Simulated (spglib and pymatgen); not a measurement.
Simulated powder pattern, Cu Kα1, λ = 1.54056 Å (kinematic, ideal powder, no thermal factors, no anomalous dispersion; the 14 strongest lines at most, above 1 %, up to 2θ = 90°):

| 2θ (°) | I/Imax (%) |
|---|---|
| 21.21 | 10 |
| 31.99 | 22 |
| 37.18 | 40 |
| 42.01 | 96 |
| 43.20 | 27 |
| 44.55 | 100 |
| 44.94 | 91 |
| 48.42 | 12 |
| 63.80 | 7.8 |
| 67.04 | 7.0 |
| 70.34 | 37 |
| 72.18 | 23 |
| 78.27 | 33 |
| 79.24 | 26 |

Problem. Which structure gives this pattern?
(A) NbCrSi, P-62m (No. 189), a = b = 6.6505 Å, c = 3.3223 Å, α = β = 90.00°, γ = 120.00°
(B) LaCoSi3, I4mm (No. 107), a = b = 4.1645 Å, c = 9.6407 Å, α = β = γ = 90.00°
(C) NbReSi, P-62m (No. 189), a = b = 6.8164 Å, c = 3.2987 Å, α = β = 90.00°, γ = 120.00°
(D) Nb2Co3Si, P6₃/mmc (No. 194), a = b = 4.8319 Å, c = 7.5130 Å, α = β = 90.00°, γ = 120.00°

Solution. D, Nb2Co3Si, P6₃/mmc (No. 194), a = b = 4.8319 Å, c = 7.5130 Å, α = β = 90.00°, γ = 120.00°

Other candidates: NbCrSi, DFT-relaxed, Materials Project mp-9916; LaCoSi3, DFT-relaxed, Materials Project mp-1068559; NbReSi, DFT-relaxed, Materials Project mp-1095061.

Coordinates from mp-10366 of the Materials Project (computed, not measured). (spglib and pymatgen; tolerance 0.01 Å.)
